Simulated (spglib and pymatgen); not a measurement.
TmSnPt in P-62m

Space group P-62m (No. 189); a = b = 7.425 Å, c = 3.962 Å, α = β = 90.00°, γ = 120.00°

| atom | site | symmetry | x | y | z |
|---|---|---|---|---|---|
| Tm | 3f | m2m | 0.0000 | 0.4046 | 0.0000 |
| Sn | 3g | m2m | 0.2606 | 0.2606 | 0.5000 |
| Pt | 2d | -6.. | 0.3333 | 0.6667 | 0.5000 |
| Pt | 1a | -62m | 0.0000 | 0.0000 | 0.0000 |

In a 2×2×2 supercell of the conventional cell, repeated periodically, the Pt atom at (0.0000, 0.0000, 0.0000) of the first cell is replaced by Sc; no atom relaxes.

Q: Which space group has the crystal after this change?

A: Hexagonal, point group -6m2 (order 12, from 12), Pearson symbol hP72. Geometry alone; nothing is said of energy. Sites in one of the equivalent settings:

Space group P-62m (No. 189); a = b = 14.849 Å, c = 7.923 Å, α = β = 90.00°, γ = 120.00°

```
atom  site  symmetry       x       y       z
----  ----  --------  ------  ------  ------
Tm      3f       m2m  0.0000  0.2023  0.0000
Tm      3g       m2m  0.7977  0.7977  0.5000
Tm      3f       m2m  0.2977  0.2977  0.0000
Tm      3g       m2m  0.2977  0.2977  0.5000
Tm      6j       m..  0.2023  0.5000  0.0000
Tm      6k       m..  0.2023  0.5000  0.5000
Sn      6i       ..m  0.6303  0.6303  0.2500
Sn      6i       ..m  0.1303  0.1303  0.2500
Sn     12l         1  0.1303  0.6303  0.2500
Pt     12l         1  0.1667  0.3333  0.2500
Pt      4h       3..  0.3333  0.6667  0.2500
Sc      1a      -62m  0.0000  0.0000  0.0000
Pt      1b      -62m  0.0000  0.0000  0.5000
Pt      3f       m2m  0.0000  0.5000  0.0000
Pt      3g       m2m  0.5000  0.5000  0.5000
```

Structure: Materials Project mp-1080806, relaxed with DFT. By spglib and pymatgen, symprec 0.01 Å.
